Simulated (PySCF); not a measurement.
Gas-phase reaction: Si(OH)₄ + SiO₂ = 2 SiH₂ + 6 O

Method: PySCF energies plus ideal-gas RRHO corrections (1 bar). † marks an energy on the PBE0/def2-TZVP geometry and frequencies; other levels use their own. MP2 and CCSD(T) freeze the core. 6-31G* has spherical d functions here. Open shells (unrestricted): O (multiplicity 3, electronic degeneracy 9); the rest are closed-shell singlets. Spin-orbit splitting is ignored; it lowers the true energy and changes the entropy of O. B3LYP is the form with VWN-RPA correlation. MP2 isn't extrapolated to the basis-set limit; its ΔH°(298 K) is 3469.4 kJ in def2-SVP and 3795.2 kJ in def2-TZVPP. CCSD(T) isn't extrapolated to the basis-set limit; its ΔH°(298 K) is 3194.8 kJ in def2-SVP and 3496.8 kJ in def2-TZVPP. The harmonic model lacks anharmonicity and excited electronic states, which grow with temperature; levels with a mode under 35 cm⁻¹ are left out. Internal rotation in Si(OH)₄ is treated as a harmonic vibration of one conformer, which makes the entropy rough. Warning, large T1 diagnostic: SiO₂ (CCSD(T)/def2-SVP†).

```csv
level,"ΔE electronic, kJ","ΔH°(298 K), kJ","ΔS°(298 K), J/K","ΔG°(1800 K), kJ"
B3LYP/6-31G*,3424,3342,825,1843
B3LYP/def2-TZVP†,3600,3515,825,2016
BLYP/def2-TZVP†,3680,3595,825,2096
CCSD(T)/def2-SVP†,3280,3195,825,1696
MP2/def2-SVP†,3555,3469,825,1970
MP2/def2-TZVPP†,3880,3795,825,2296
PBE/def2-SVP,3734,3653,821,2164
PBE0/def2-QZVP†,3651,3566,825,2066
```
ΔH° is lowest at CCSD(T)/def2-SVP† and highest at MP2/def2-TZVPP†. No reference value is set beside these.
